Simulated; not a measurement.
The band gap in a series of structures.

Cell A: Si (diamond, Fd-3m), 64 atoms in the cell, the relaxed perfect crystal repeated, atoms not moved again, k-point mesh 2×2×2 on the run's own vectors.

Cell B: a supercell of 64 sites of Si (diamond, Fd-3m) with one empty Si site amid 4 Si; two times Si off the lattice sites (4 Si at 2.34–2.49 Å); the closest two of these centres are 1.4 Å apart, the farthest 2.4 Å; spin state with PBE: run without spin, k-point mesh 2×2×2.
```
Si
1.0
   10.93941     0.00000     0.00000
    0.00000    10.93941     0.00000
    0.00000     0.00000    10.93941
Si
65
Direct
  0.00000   0.00000   0.99987
  0.87490   0.62511   0.12591
  0.00080   0.75069   0.24923
  0.87501   0.87501   0.87481
  0.24931   0.99920   0.24923
  0.12346   0.62422   0.87652
  0.25028   0.74972   0.99877
  0.12581   0.87419   0.12350
  0.00000   0.00000   0.50172
  0.87558   0.62749   0.62307
  0.00032   0.74949   0.75073
  0.87936   0.87936   0.37320
  0.25051   0.99968   0.75073
  0.12386   0.62463   0.37456
  0.24851   0.75149   0.49689
  0.12528   0.87472   0.62624
  0.00000   0.50000   0.00244
  0.87419   0.12581   0.12350
  0.99920   0.24931   0.24923
  0.87654   0.37578   0.87652
  0.24925   0.50129   0.24943
  0.12499   0.12499   0.87481
  0.24978   0.24978   0.00093
  0.12510   0.37489   0.12591
  0.00000   0.50000   0.50081
  0.87472   0.12528   0.62624
  0.99968   0.25051   0.75073
  0.87614   0.37537   0.37456
  0.24760   0.49635   0.75109
  0.12064   0.12064   0.37320
  0.24443   0.24443   0.49477
  0.12442   0.37251   0.62307
  0.50000   0.00000   0.00244
  0.37465   0.62535   0.12487
  0.49871   0.75075   0.24943
  0.37578   0.87654   0.87652
  0.75069   0.00080   0.24923
  0.62498   0.62498   0.87692
  0.75022   0.75022   0.00093
  0.62511   0.87490   0.12591
  0.50000   0.00000   0.50081
  0.36686   0.63314   0.63310
  0.50365   0.75240   0.75109
  0.37537   0.87614   0.37456
  0.74949   0.00032   0.75073
  0.63129   0.63129   0.36907
  0.75557   0.75557   0.49477
  0.62749   0.87558   0.62307
  0.50000   0.50000   0.00161
  0.37489   0.12510   0.12591
  0.50129   0.24925   0.24943
  0.37502   0.37502   0.87692
  0.75075   0.49871   0.24943
  0.62422   0.12346   0.87652
  0.74972   0.25028   0.99877
  0.62535   0.37465   0.12487
  0.37251   0.12442   0.62307
  0.49635   0.24760   0.75109
  0.36871   0.36871   0.36907
  0.75240   0.50365   0.75109
  0.62463   0.12386   0.37456
  0.75149   0.24851   0.49689
  0.63314   0.36686   0.63310
  0.57904   0.57904   0.56990
  0.42096   0.42096   0.56990
```

Plane-wave PAW calculations with the program, its PAW set soft_1, cutoff 420 eV, 500 eV for r2SCAN. The structures are at rest with PBE, within the held lattices; other levels are single points on them. Neutral cells; Fermi-Dirac smearing of at most 0.05 eV in the solids, energies taken to zero width. The lattices are those relaxed with PBE, so at other levels the solids can be strained, which adds to the spread. Larger cells are relaxed from a start prepared with the learned potential CHGNet till forces fall under 0.03 eV/Å, which some starts already meet. The structures are the rest points that the relaxations reached, not proven lowest. No correction for cell size. A dispersion term ran beside these levels; it doesn't touch the electrons. Gaps are highest filled to lowest empty Kohn-Sham level on the run's k-point mesh, states of defects and surfaces included; edges off the mesh make the true gap smaller, and under 0.08 eV counts as none; a gap is called direct where the least direct separation is within 0.02 eV of it.

Question: What does HSE06 give for the band gap of each cell (eV)?

Answer: 
```
system  HSE06
------  -----
A        1.21
B        0.56
```

With HSE06 the value of A exceeds that of B by 0.65 eV.

Question: Does the picture change with the functional?

Answer: 
| system | r2SCAN |
|---|---|
| A | 0.83 |
| B | 0.28 |

With r2SCAN the value of A exceeds that of B by 0.55 eV.
